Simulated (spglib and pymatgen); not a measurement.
Ga2Au: a form to analyse

Ga$_{2}$Au: cubic, a = 6.1076 Å, b = 6.1076 Å, c = 6.1076 Å, α = 90.00°, β = 90.00°, γ = 90.00°.

Question: Compute d for (1 -1 3) and (3 -2 1) and their interplanar angle.

Answer: d(1 -1 3) = 1.842 Å, d(3 -2 1) = 1.632 Å, angle between normals 49.9°; both lie in the zone [581].

Question: Compute d for (3 0 -2) and (2 -2 1) and their interplanar angle.

Answer: d(3 0 -2) = 1.694 Å, d(2 -2 1) = 2.036 Å, angle between normals 68.3°; both lie in the zone [-4 -7 -6].

Question: Give the spacings of the planes (3 1 -2) and (0 2 -1) and the angle between them.

Answer: d(3 1 -2) = 1.632 Å, d(0 2 -1) = 2.731 Å, angle between normals 61.4°; both lie in the zone [112].

Structure: Materials Project mp-2776, relaxed with DFT. Analysis: spglib and pymatgen, 0.01 Å.
